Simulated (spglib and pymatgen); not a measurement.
Er5Si3C: one structure

The cell below is in an arbitrary setting: basis, origin, orientation and order of atoms are not standard.

```
CELL_PARAMETERS angstrom
      9.42550    -3.57030     2.88997
     -5.38714    -3.23537    -0.09431
      3.35401    -5.42567    -5.45470
ATOMIC_POSITIONS crystal
  C  0.01931 0.81780 0.01247
  C  0.01931 0.31780 0.01247
  Er 0.68598 0.48446 0.67914
  Er 0.79515 0.84364 0.23663
  Er 0.79515 0.34364 0.01247
  Er 0.35264 0.15113 0.34580
  Er 0.01931 0.06780 0.78831
  Er 0.68598 0.98446 0.67914
  Er 0.24347 0.29196 0.01247
  Er 0.01931 0.56780 0.23663
  Er 0.35264 0.65113 0.34580
  Er 0.24347 0.79196 0.78831
  Si 0.42557 0.97406 0.01247
  Si 0.01931 0.06780 0.41873
  Si 0.42557 0.47406 0.60621
  Si 0.61305 0.66154 0.01247
  Si 0.61305 0.16154 0.41873
  Si 0.01931 0.56780 0.60621
```

Task: Find the space group, the conventional cell and the occupied Wyckoff positions.

Result: Hexagonal, point group 6/mmm, Pearson symbol hP18; the primitive cell holds 18 atoms. Sites, in one of the equivalent choices of origin:

Space group P6₃/mcm (No. 193); a = 8.393 Å, b = 8.393 Å, c = 6.285 Å, α = 90.00°, β = 90.00°, γ = 120.00°

| atom | site | symmetry | x | y | z |
|---|---|---|---|---|---|
| Er | 4d | 3.2 | 0.3333 | 0.6667 | 0.0000 |
| Er | 6g | m2m | 0.2242 | 0.2242 | 0.2500 |
| Si | 6g | m2m | 0.5937 | 0.5937 | 0.2500 |
| C | 2b | -3.m | 0.0000 | 0.0000 | 0.0000 |

The structure is the DFT-relaxed one (GGA, GGA+U or r2SCAN) of Materials Project entry mp-1189015. Analysis: spglib and pymatgen, 0.01 Å.
